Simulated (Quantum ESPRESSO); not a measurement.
**A self-consistent single point of ZrB (P-6m2, 4 atoms in the cell) with Quantum ESPRESSO**

Method: LDA (PZ), GBRV 1.5 ultrasoft (LDA) pseudopotentials (plane waves; Quantum ESPRESSO).

This input was run:

```fortran
&CONTROL
  calculation = 'scf',
  prefix = 'zrb',
  outdir = './tmp',
  pseudo_dir = './',
  verbosity = 'high',
  tprnfor = .true.,
  tstress = .true.,
/
&SYSTEM
  ibrav = 0,
  nat = 4,
  ntyp = 2,
  ecutwfc = 40,
  ecutrho = 320,
  occupations = 'smearing',
  smearing = 'marzari-vanderbilt',
  degauss = 0.0147,
/
&ELECTRONS
  conv_thr = 1.0e-11,
  mixing_beta = 0.4,
/
ATOMIC_SPECIES
Zr    91.2240  zr_lda_v1.uspp.F.UPF
B     10.8100  b_lda_v1.4.uspp.F.UPF
CELL_PARAMETERS {angstrom}
   3.6124701210     0.0000000000     0.0000000000
  -1.8062350605     3.1284908952     0.0000000000
   0.0000000000     0.0000000000     5.2405600000
ATOMIC_POSITIONS {crystal}
Zr    0.6666666667    0.3333333333    0.0000000000
Zr    0.3333333333    0.6666666667    0.5000000000
B     0.0000000000    0.0000000000    0.2326500000
B     0.0000000000    0.0000000000    0.7673500000
K_POINTS {automatic}
14 14 8  0 0 0
```

Output (repeated stretches shortened):

```
     Message from routine setup:
     using ibrav=0 with symmetry is DISCOURAGED, use correct ibrav instead
     G-vector sticks info
     --------------------
     sticks:   dense  smooth     PW     G-vecs:    dense   smooth      PW
     Sum        1039     511    163                38631    13641    2309

     bravais-lattice index     =            0
     lattice parameter (alat)  =       6.8266  a.u.
     unit-cell volume          =     399.6810 (a.u.)^3
     number of atoms/cell      =            4
     number of atomic types    =            2
     number of electrons       =        30.00
     number of Kohn-Sham states=           19
     kinetic-energy cutoff     =      40.0000  Ry
     charge density cutoff     =     320.0000  Ry
     scf convergence threshold =      1.0E-11
     mixing beta               =       0.4000
     number of iterations used =            8  plain     mixing
     Exchange-correlation=  SLA  PZ   NOGX NOGC
                           (   1   1   0   0   0   0   0)

     crystal axes: (cart. coord. in units of alat)
               a(1) = (   1.000000   0.000000   0.000000 )
               a(2) = (  -0.500000   0.866025   0.000000 )
               a(3) = (   0.000000   0.000000   1.450686 )

     reciprocal axes: (cart. coord. in units 2 pi/alat)
               b(1) = (  1.000000  0.577350 -0.000000 )
               b(2) = (  0.000000  1.154701  0.000000 )
               b(3) = (  0.000000 -0.000000  0.689329 )

     ./zr_lda_v1.uspp.F.UPF
     Pseudo is Ultrasoft + core correction, Zval = 12.0
     Using radial grid of  887 points,  6 beta functions with:
     Q(r) pseudized with  6 coefficients,  rinner =    1.200   1.200   1.200
                                                       1.200   1.200

     ./b_lda_v1.4.uspp.F.UPF
     Pseudo is Ultrasoft + core correction, Zval =  3.0
     Using radial grid of  781 points,  4 beta functions with:
     Q(r) pseudized with  8 coefficients,  rinner =    1.100   1.100   1.100

     atomic species   valence    mass     pseudopotential
     Zr               12.00    91.22400     Zr( 1.00)
     B                 3.00    10.81000     B ( 1.00)

     12 Sym. Ops. (no inversion) found

   Cartesian axes

     site n.     atom                  positions (alat units)
         1        Zr     tau(   1) = (   0.5000000   0.2886751   0.0000000  )
         2        Zr     tau(   2) = (  -0.0000000   0.5773503   0.7253430  )
         3        B      tau(   3) = (   0.0000000   0.0000000   0.3375021  )
         4        B      tau(   4) = (   0.0000000   0.0000000   1.1131839  )

   Crystallographic axes

     site n.     atom                  positions (cryst. coord.)
         1        Zr     tau(   1) = (  0.6666667  0.3333333  0.0000000  )
         2        Zr     tau(   2) = (  0.3333333  0.6666667  0.5000000  )
         3        B      tau(   3) = (  0.0000000  0.0000000  0.2326500  )
         4        B      tau(   4) = (  0.0000000  0.0000000  0.7673500  )

     number of k points=   120  Marzari-Vanderbilt smearing, width (Ry)=  0.0147
                       cart. coord. in units 2pi/alat
        k(    1) = (   0.0000000   0.0000000   0.0000000), wk =   0.0012755
        k(    2) = (   0.0000000   0.0000000   0.0861661), wk =   0.0025510
        k(    3) = (   0.0000000   0.0000000   0.1723323), wk =   0.0025510
   [... 117 lines left out ...]

     Dense  grid:    38631 G-vectors     FFT dimensions: (  40,  40,  60)

     Smooth grid:    13641 G-vectors     FFT dimensions: (  27,  27,  40)

     Initial potential from superposition of free atoms

     starting charge      29.9959, renormalised to      30.0000

     negative rho (up, down):  1.183E-01 0.000E+00

     Self-consistent Calculation

     iteration #  1     ecut=    40.00 Ry     beta= 0.40
     Davidson diagonalization with overlap

---- Real-time Memory Report at c_bands before calling an iterative solver
           165 MiB given to the printing process from OS
            88 MiB allocation reported by mallinfo(arena+hblkhd)
------------------
     ethr =  1.00E-02,  avg # of iterations =  2.0

     negative rho (up, down):  1.204E-01 0.000E+00

     total energy              =    -211.30566335 Ry
     estimated scf accuracy    <       0.60311514 Ry

     iteration #  2     ecut=    40.00 Ry     beta= 0.40
     Davidson diagonalization with overlap

---- Real-time Memory Report at c_bands before calling an iterative solver
           252 MiB given to the printing process from OS
           120 MiB allocation reported by mallinfo(arena+hblkhd)
------------------
     ethr =  2.01E-03,  avg # of iterations =  2.5

     negative rho (up, down):  1.213E-01 0.000E+00

     total energy              =    -211.45743217 Ry
     estimated scf accuracy    <       0.09102309 Ry

     iteration #  3     ecut=    40.00 Ry     beta= 0.40
     Davidson diagonalization with overlap

---- Real-time Memory Report at c_bands before calling an iterative solver
           253 MiB given to the printing process from OS
           121 MiB allocation reported by mallinfo(arena+hblkhd)
------------------
     ethr =  3.03E-04,  avg # of iterations =  2.5

     negative rho (up, down):  1.217E-01 0.000E+00

     total energy              =    -211.47417309 Ry
     estimated scf accuracy    <       0.02398072 Ry

   [... 10 blocks of this kind left out ...]

     iteration # 14     ecut=    40.00 Ry     beta= 0.40
     Davidson diagonalization with overlap

---- Real-time Memory Report at c_bands before calling an iterative solver
           256 MiB given to the printing process from OS
           124 MiB allocation reported by mallinfo(arena+hblkhd)
------------------
     ethr =  2.99E-13,  avg # of iterations =  2.0

     negative rho (up, down):  1.229E-01 0.000E+00

     total energy              =    -211.47675101 Ry
     estimated scf accuracy    <          1.5E-11 Ry

     iteration # 15     ecut=    40.00 Ry     beta= 0.40
     Davidson diagonalization with overlap

---- Real-time Memory Report at c_bands before calling an iterative solver
           256 MiB given to the printing process from OS
           124 MiB allocation reported by mallinfo(arena+hblkhd)
------------------
     ethr =  1.00E-13,  avg # of iterations =  2.2

     negative rho (up, down):  1.229E-01 0.000E+00

     End of self-consistent calculation

          k = 0.0000 0.0000 0.0000 (  1663 PWs)   bands (ev):

   -35.5250 -35.2365 -13.8411 -13.5267 -13.5267 -13.2846 -13.2846 -13.1499
     3.8155   7.9202   8.9037  10.7823  10.7823  13.1173  13.1173  13.9794
    13.9824  14.0735  14.0736

     occupation numbers
     1.0000   1.0000   1.0000   1.0000   1.0000   1.0000   1.0000   1.0000
     1.0000   1.0000   1.0000   1.0000   1.0000   0.0000   0.0000   0.0000
     0.0000   0.0000   0.0000

          k = 0.0000 0.0000 0.0862 (  1682 PWs)   bands (ev):

   -35.5240 -35.2375 -13.8193 -13.5250 -13.5250 -13.2863 -13.2863 -13.1748
     3.9095   7.4602   9.3722  10.7832  10.7832  12.6672  12.6672  13.9353
    14.2339  14.2339  14.5309

     occupation numbers
     1.0000   1.0000   1.0000   1.0000   1.0000   1.0000   1.0000   1.0000
     1.0000   1.0000   1.0000   1.0000   1.0000   0.0000   0.0000   0.0000
     0.0000   0.0000   0.0000

   [... 118 blocks of this kind left out ...]

     the Fermi energy is    12.0666 ev

!    total energy              =    -211.47675101 Ry
     estimated scf accuracy    <          4.6E-13 Ry
     smearing contrib. (-TS)   =       0.00261659 Ry
     internal energy E=F+TS    =    -211.47936761 Ry

     The total energy is F=E-TS. E is the sum of the following terms:
     one-electron contribution =     -30.63748294 Ry
     hartree contribution      =      28.17347527 Ry
     xc contribution           =     -41.17595316 Ry
     ewald contribution        =    -167.83940677 Ry

     convergence has been achieved in  15 iterations

     negative rho (up, down):  1.229E-01 0.000E+00

     Forces acting on atoms (cartesian axes, Ry/au):

     atom    1 type  1   force =     0.00000000    0.00000000    0.00000000
     atom    2 type  1   force =     0.00000000    0.00000000    0.00000000
     atom    3 type  2   force =     0.00000000   -0.00000000   -0.00143805
     atom    4 type  2   force =     0.00000000   -0.00000000    0.00143805

     Total force =     0.002034     Total SCF correction =     0.000000

     negative rho (up, down):  1.229E-01 0.000E+00
          total   stress  (Ry/bohr**3)                   (kbar)     P=      -79.64
  -0.00053854  -0.00000000   0.00000000          -79.22       -0.00        0.00
  -0.00000000  -0.00053854   0.00000000           -0.00      -79.22        0.00
   0.00000000   0.00000000  -0.00054699            0.00        0.00      -80.46

   JOB DONE.
```

The run converged in 15 iterations.

The starting cell comes from a database of computed structures (which also holds hypothetical and non-ambient phases and stackings), without a prior relaxation at this level. With a pressure of about -8 GPa the cell is away from its equilibrium volume at this level.

Cost on one core of a shared machine: roughly 90 s.
